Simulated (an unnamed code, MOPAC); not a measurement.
System: AlH2, net charge 0, doublet state. SMILES: [AlH2]

Atoms: Al1, H2, H3. Bonds: Al1-H2, Al1-H3.

Bond lengths (Å) and angles (degrees) optimised at PM6 with MOPAC; HF/3-21G with the unnamed code; MP2/6-31G* with the unnamed code, each started from the B3LYP-D3(BJ)/def2-TZVP structure (unnamed code) of the last column. A row stands for all coordinates that are equal there. 6-31G* holds six Cartesian d functions. No wavenumbers were computed at MP2/6-31G*, so these may be saddle points.

```json
[
 {"coordinate": "Al1-H2", "PM6": "1.575", "HF/3-21G": "1.612", "MP2/6-31G*": "1.601", "B3LYP-D3(BJ)/def2-TZVP": "1.600"},
 {"coordinate": "H2-Al1-H3", "PM6": "124.6", "HF/3-21G": "117.8", "MP2/6-31G*": "118.3", "B3LYP-D3(BJ)/def2-TZVP": "117.9"}
]
```

Mean signed difference of all 2 bond lengths from B3LYP-D3(BJ)/def2-TZVP: PM6 -0.024 Å, HF/3-21G 0.012 Å, MP2/6-31G* 0.002 Å.
